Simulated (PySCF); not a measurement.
Gas-phase reaction: 2 HCHO (formaldehyde) + C2H6 → CH3CHO (ethanal) + CH3OCH3

Method: PySCF energies plus ideal-gas RRHO corrections (1 bar). The comparison is the NASA 1993 polynomial table, which mixes measured and estimated data. † marks an energy on the PBE0/def2-TZVP geometry and frequencies; other levels use their own. CCSD(T) freezes the core. All species are closed-shell singlets. CCSD(T) isn't extrapolated to the basis-set limit.

PBE/def2-SVP gives ΔH°(298 K) = -59.2 kJ.

Task: What does CCSD(T)/def2-SVP† give, and where does the table lie?

Result: CCSD(T)/def2-SVP†: -30.8 kJ. Table: -49.3 kJ.
